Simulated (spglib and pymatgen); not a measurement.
```cif
data_Fe4Ge8Tm4
_chemical_formula_sum 'Tm4 Fe4 Ge8'
_space_group_name_H-M_alt 'Cmcm'
_space_group_IT_number 63
_space_group_name_Hall '-C 2c 2'
_cell_length_a 4.06880
_cell_length_b 16.73655
_cell_length_c 4.16508
_cell_angle_alpha 90.000
_cell_angle_beta 90.000
_cell_angle_gamma 90.000
loop_
_atom_site_label
_atom_site_type_symbol
_atom_site_symmetry_multiplicity
_atom_site_Wyckoff_symbol
_atom_site_fract_x
_atom_site_fract_y
_atom_site_fract_z
_atom_site_occupancy
Tm1 Tm 4 c 0.00000 0.10959 0.75000 1
Fe1 Fe 4 c 0.00000 0.67890 0.25000 1
Ge1 Ge 4 c 0.00000 0.54429 0.25000 1
Ge2 Ge 4 c 0.00000 0.25234 0.25000 1
```

Problem. Compute the powder pattern for Cu Kα radiation (λ = 1.54184 Å).

Solution. Simulated powder pattern, Cu Kα, λ = 1.54184 Å (kinematic, ideal powder, no thermal factors, no anomalous dispersion; the 30 strongest lines at most, above 1 %, up to 2θ = 90°):

```json
[
 {"2θ (°)": "21.23", "d (Å)": "4.184", "I/Imax (%)": "4.2", "hkl": "(040)"},
 {"2θ (°)": "23.86", "d (Å)": "3.729", "I/Imax (%)": "12", "hkl": "(021)"},
 {"2θ (°)": "27.13", "d (Å)": "3.287", "I/Imax (%)": "6.4", "hkl": "(130)"},
 {"2θ (°)": "31.19", "d (Å)": "2.867", "I/Imax (%)": "21", "hkl": "(111)"},
 {"2θ (°)": "32.09", "d (Å)": "2.789", "I/Imax (%)": "6.5", "hkl": "(060)"},
 {"2θ (°)": "34.70", "d (Å)": "2.585", "I/Imax (%)": "37", "hkl": "(150)"},
 {"2θ (°)": "34.77", "d (Å)": "2.580", "I/Imax (%)": "100", "hkl": "(131)"},
 {"2θ (°)": "38.86", "d (Å)": "2.318", "I/Imax (%)": "29", "hkl": "(061)"},
 {"2θ (°)": "41.10", "d (Å)": "2.196", "I/Imax (%)": "6.8", "hkl": "(151)"},
 {"2θ (°)": "43.45", "d (Å)": "2.083", "I/Imax (%)": "27", "hkl": "(002)"},
 {"2θ (°)": "44.54", "d (Å)": "2.034", "I/Imax (%)": "25", "hkl": "(200)"},
 {"2θ (°)": "48.71", "d (Å)": "1.869", "I/Imax (%)": "12", "hkl": "(081)"},
 {"2θ (°)": "51.15", "d (Å)": "1.786", "I/Imax (%)": "3.6", "hkl": "(221)"},
 {"2θ (°)": "54.23", "d (Å)": "1.691", "I/Imax (%)": "14", "hkl": "(190)"},
 {"2θ (°)": "55.03", "d (Å)": "1.669", "I/Imax (%)": "3.0", "hkl": "(062)"},
 {"2θ (°)": "55.94", "d (Å)": "1.644", "I/Imax (%)": "2.8", "hkl": "(260)"},
 {"2θ (°)": "56.77", "d (Å)": "1.622", "I/Imax (%)": "18", "hkl": "(152)"},
 {"2θ (°)": "59.53", "d (Å)": "1.553", "I/Imax (%)": "2.8", "hkl": "(0 10 1)"},
 {"2θ (°)": "60.56", "d (Å)": "1.529", "I/Imax (%)": "16", "hkl": "(261)"},
 {"2θ (°)": "63.98", "d (Å)": "1.455", "I/Imax (%)": "17", "hkl": "(202)"},
 {"2θ (°)": "68.12", "d (Å)": "1.377", "I/Imax (%)": "8.8", "hkl": "(281)"},
 {"2θ (°)": "69.74", "d (Å)": "1.348", "I/Imax (%)": "10", "hkl": "(1 11 1)"},
 {"2θ (°)": "71.92", "d (Å)": "1.313", "I/Imax (%)": "12", "hkl": "(192)"},
 {"2θ (°)": "73.38", "d (Å)": "1.290", "I/Imax (%)": "2.6", "hkl": "(262)"},
 {"2θ (°)": "74.14", "d (Å)": "1.279", "I/Imax (%)": "11", "hkl": "(133)"},
 {"2θ (°)": "75.66", "d (Å)": "1.257", "I/Imax (%)": "3.7", "hkl": "(350)"},
 {"2θ (°)": "75.69", "d (Å)": "1.256", "I/Imax (%)": "10", "hkl": "(331)"},
 {"2θ (°)": "76.67", "d (Å)": "1.243", "I/Imax (%)": "3.9", "hkl": "(063)"},
 {"2θ (°)": "80.31", "d (Å)": "1.195", "I/Imax (%)": "3.8", "hkl": "(0 14 0)"},
 {"2θ (°)": "89.42", "d (Å)": "1.096", "I/Imax (%)": "3.4", "hkl": "(390)"}
]
```

Coordinates from mp-971806 of the Materials Project (computed, not measured). (spglib and pymatgen; tolerance 0.01 Å.)
